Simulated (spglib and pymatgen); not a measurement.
Simulated powder pattern, Co Kα, λ = 1.79026 Å (kinematic, ideal powder, no thermal factors, no anomalous dispersion; the 14 strongest lines at most, above 1 %, up to 2θ = 90°):

```csv
2θ (°),I/Imax (%)
11.99,100
16.00,10
24.11,36
25.74,42
27.89,38
28.21,66
29.07,40
36.51,15
37.19,10
49.35,9.2
49.54,18
50.14,9.3
57.63,9.4
58.35,10
```

Problem. Pick the candidate that matches the pattern.
A. Mn4SiO7, P6₃ (No. 173), a = b = 8.1281 Å, c = 4.9402 Å, α = β = 90.00°, γ = 120.00°
B. La3SiCl3, I4₁32 (No. 214), a = b = c = 11.9582 Å, α = β = γ = 90.00°
C. Si3CCl8, P-1 (No. 2), a = 9.0400 Å, b = 9.4911 Å, c = 9.6358 Å, α = 96.90°, β = 115.66°, γ = 102.12°
D. Si2Cl2O3, R-3, hexagonal axes (No. 148), a = b = 12.8659 Å, c = 13.4201 Å, α = β = 90.00°, γ = 120.00°

Solution. D, Si2Cl2O3, R-3, hexagonal axes (No. 148), a = b = 12.8659 Å, c = 13.4201 Å, α = β = 90.00°, γ = 120.00°

Other candidates: Mn4SiO7, DFT-relaxed, Materials Project mp-18442; Si3CCl8, DFT-relaxed, Materials Project mp-28813; La3SiCl3, DFT-relaxed, Materials Project mp-1211457.

Coordinates from mp-28959 of the Materials Project (computed, not measured). Worked out with spglib and pymatgen to 0.01 Å.
